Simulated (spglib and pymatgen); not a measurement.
This cell was written in a non-standard basis with a shifted origin.

```yaml
crystal:
  lattice:
    - [-9.48335, 1.22957, 5.00201]
    - [8.57300, 10.42017, -1.21322]
    - [-1.05942, 5.69349, -0.05533]
  atoms:
    - { symbol: Cd, position: [0.96417, 0.50733, 0.63963] }
    - { symbol: S, position: [0.46417, 0.00733, 0.90810] }
    - { symbol: Se, position: [0.85961, 0.61189, 0.26157] }
    - { symbol: Se, position: [0.66314, 0.80836, 0.07320] }
    - { symbol: Se, position: [0.26520, 0.20630, 0.67526] }
    - { symbol: Se, position: [0.06873, 0.40277, 0.47069] }
    - { symbol: Zn, position: [0.36546, 0.10604, 0.02275] }
    - { symbol: Zn, position: [0.16558, 0.30592, 0.82943] }
    - { symbol: Zn, position: [0.56288, 0.90862, 0.22017] }
    - { symbol: Zn, position: [0.76276, 0.70874, 0.42661] }
```

Reduce this cell to its standard setting and name the space group.

Orthorhombic, point group mm2, Pearson symbol oI20; the primitive cell holds 10 atoms. Sites, in one of the equivalent choices of origin:

Space group Imm2 (No. 44); a = 4.0909 Å, b = 20.3859 Å, c = 5.7915 Å, α = 90.00°, β = 90.00°, γ = 90.00°

```
atom  site  symmetry       x       y       z
----  ----  --------  ------  ------  ------
Zn      4d       m..  0.5000  0.0987  0.4937
Zn      4d       m..  0.0000  0.2014  0.0003
Cd      2a       mm2  0.0000  0.0000  0.0119
Se      4d       m..  0.0000  0.1046  0.7384
Se      4d       m..  0.5000  0.1990  0.2465
S       2b       mm2  0.5000  0.0000  0.2804
```

Structure: Materials Project mp-1215630, relaxed with DFT. Analysis: spglib and pymatgen, 0.01 Å.
